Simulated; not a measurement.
The lowest singlet and triplet of C2H2 (SMILES [C]=C); geometries from B3LYP-D3(BJ)/def2-TZVP, each state relaxed from the structure named, with no frequency check.
Singlet (charge 0, multiplicity 1):
```xyz
4

C      0.816    -0.009     0.000
C     -0.474     0.005     0.000
H     -1.015     0.949    -0.001
H     -1.036    -0.926     0.001
```
Triplet (charge 0, multiplicity 3):
```xyz
4

C      0.8289    -0.0094     0.0001
C     -0.4801     0.0054     0.0000
H     -1.0358     0.9448    -0.0006
H     -1.0569    -0.9211     0.0004
```

A positive gap puts the triplet lower; no zero-point energy. R- takes a restricted singlet. The triplet is unrestricted in single-reference levels. Active spaces average the two states.

Correlated levels freeze the cores.

Programs: an electronic-structure code with Gaussian orbitals. Values without a source in brackets are computed.

R-PBE/def2-TZVPP gives -43.50 kcal/mol for the gap E(singlet) − E(triplet), adiabatic.

Task: How do the other levels lie against it? Give each less PBE: R-r2SCAN/def2-TZVPP, R-B3LYP/def2-TZVPP, R-wB97M-V/def2-TZVPP, R-B2PLYP/def2-TZVPP, R-MP2/cc-pVQZ, R-CCSD(T)/cc-pVQZ, SC-NEVPT2 on SA-CASSCF(4,4)/cc-pVQZ, FIC-MRCISD+Q on SA-CASSCF(4,4)/cc-pVQZ.

Result: R-r2SCAN/def2-TZVPP 6.63; R-B3LYP/def2-TZVPP -3.97; R-wB97M-V/def2-TZVPP -8.92; R-B2PLYP/def2-TZVPP -3.95; R-MP2/cc-pVQZ -8.37; R-CCSD(T)/cc-pVQZ -3.12; SC-NEVPT2 on SA-CASSCF(4,4)/cc-pVQZ -4.26; FIC-MRCISD+Q on SA-CASSCF(4,4)/cc-pVQZ -3.21 kcal/mol. 1 of 8 lie above PBE; the widest gap is to R-wB97M-V/def2-TZVPP.

Doubts at one or more of the structures used: a restricted determinant that unrestricted orbitals would lower (R-MP2/cc-pVQZ, R-CCSD(T)/cc-pVQZ); a spin-contaminated determinant (R-MP2/cc-pVQZ, R-CCSD(T)/cc-pVQZ); T1 above 0.05 (R-CCSD(T)/cc-pVQZ).

Measured: singlet below triplet (a) by 16660 ± 50 cm-1 = 47.6 kcal/mol (with zero-point energy) [Jacox, NIST Chemistry WebBook].
